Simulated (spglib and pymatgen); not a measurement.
## K4Eu(PS4)2 in Ibam

```cif
data_Eu4K16P8S32
_chemical_formula_sum 'K16 Eu4 P8 S32'
_space_group_name_H-M_alt 'Ibam'
_space_group_IT_number 72
_space_group_name_Hall '-I 2 2c'
_cell_length_a 8.91058
_cell_length_b 18.42394
_cell_length_c 9.83202
_cell_angle_alpha 90.000
_cell_angle_beta 90.000
_cell_angle_gamma 90.000
loop_
_atom_site_label
_atom_site_type_symbol
_atom_site_symmetry_multiplicity
_atom_site_Wyckoff_symbol
_atom_site_fract_x
_atom_site_fract_y
_atom_site_fract_z
_atom_site_occupancy
K1 K 8 j 0.12004 0.08224 0.00000 1
K2 K 8 g 0.00000 0.25631 0.25000 1
Eu1 Eu 4 b 0.00000 0.50000 0.25000 1
P1 P 8 j 0.20558 0.37199 0.00000 1
S1 S 8 j 0.47570 0.10553 0.00000 1
S2 S 16 k 0.20213 0.08081 0.33198 1
S3 S 8 j 0.24457 0.26236 0.00000 1
```

### Question
How many optical modes are there at Γ, of which symmetry, and which show in IR and Raman spectra?

### Answer
Point group mmm, 30 atoms in the primitive cell, 90 modes. Γ = 12Ag + 14B1g + 9B2g + 10B3g + 8Au + 10B1u + 13B2u + 14B3u. Acoustic: B1u + B2u + B3u. IR active: 9B1u + 12B2u + 13B3u. Raman active: 12Ag + 14B1g + 9B2g + 10B3g. Silent: 8Au. (Labels as in phonopy's character tables, standard setting.)

Coordinates from mp-1180828 of the Materials Project (computed, not measured). Analysis: spglib and pymatgen, 0.01 Å.
